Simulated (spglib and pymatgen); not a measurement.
# Ba2TmMoO6: one structure

```
CELL_PARAMETERS angstrom
      0.00000     4.22396     4.22396
      4.22396     0.00000     4.22396
      4.22396     4.22396     0.00000
ATOMIC_POSITIONS crystal
  Ba 0.25000 0.25000 0.25000
  Ba 0.75000 0.75000 0.75000
  Tm 0.50000 0.50000 0.50000
  Mo 0.00000 0.00000 0.00000
  O  0.76208 0.23792 0.23792
  O  0.23792 0.76208 0.76208
  O  0.23792 0.76208 0.23792
  O  0.76208 0.23792 0.76208
  O  0.23792 0.23792 0.76208
  O  0.76208 0.76208 0.23792
```

Compute the reciprocal basis b1, b2, b3 (a_i·b_j = 2π δ_ij).

rows in 1/Å:
```
-0.7438   0.7438   0.7438
 0.7438  -0.7438   0.7438
 0.7438   0.7438  -0.7438
```

Zone volume 1.646 Å⁻³.

How many irreducible k-points remain of a Γ-centred 9×9×9 mesh, with time reversal?

35 of 729.

Which high-symmetry points and path would a band plot use?

This is not unique; one that fits is the path of Hinuma et al. (seekpath, lattice type cF2): Γ–X, X–U, K–Γ, Γ–L, L–W, W–X.

```csv
point,k1,k2,k3
Γ,0.0000,0.0000,0.0000
X,0.5000,0.0000,0.5000
U,0.6250,0.2500,0.6250
K,0.3750,0.3750,0.7500
L,0.5000,0.5000,0.5000
W,0.5000,0.2500,0.7500
```

Coordinates from mp-1205595 of the Materials Project (computed, not measured). (spglib and pymatgen; tolerance 0.01 Å.)
